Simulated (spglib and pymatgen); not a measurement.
**Rb2O: one structure**

Rb₂O: trigonal, a = 7.3928 Å, b = 7.3928 Å, c = 6.6122 Å, α = 90.00°, β = 90.00°, γ = 120.00°.

Question: Give the spacings of the planes (-2 3 3) and (1 3 -1) and the angle between them.

Answer: d(-2 3 3) = 1.629 Å, d(1 3 -1) = 1.715 Å, angle between normals 79.4°; both lie in the zone [-12 1 -9].

Question: Compute d for (-1 1 2) and (311) and their interplanar angle.

Answer: d(-1 1 2) = 2.938 Å, d(311) = 1.715 Å, angle between normals 83.8°; both lie in the zone [-1 7 -4].

Question: Compute d for (3 -1 2) and (032) and their interplanar angle.

Answer: d(3 -1 2) = 1.953 Å, d(032) = 1.793 Å, angle between normals 63.4°; both lie in the zone [-8 -6 9].

Structure: Materials Project mp-776922, relaxed with DFT. (spglib and pymatgen; tolerance 0.01 Å.)
